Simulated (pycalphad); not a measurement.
Phase fractions of Sn-17.52Al (wt.%)

CALPHAD calculation (pycalphad, COST 507 light-alloy database (1999)), 1 atm. These are 1990s assessments: newer ones move some temperatures and phases. Amounts are mole fractions of atoms.

```csv
T (°C),liquid,fcc,bct (Sn)
607,1.000,-,-
527,0.773,0.227,-
447,[?],[?],-
367,0.566,0.434,-
287,0.538,0.462,-
207,-,[?],[?]
127,-,0.482,0.518
```

Q: Complete the blanks.

A: 
- 447, liquid: 0.625
- 447, fcc: 0.375
- 207, fcc: 0.479
- 207, bct (Sn): 0.521
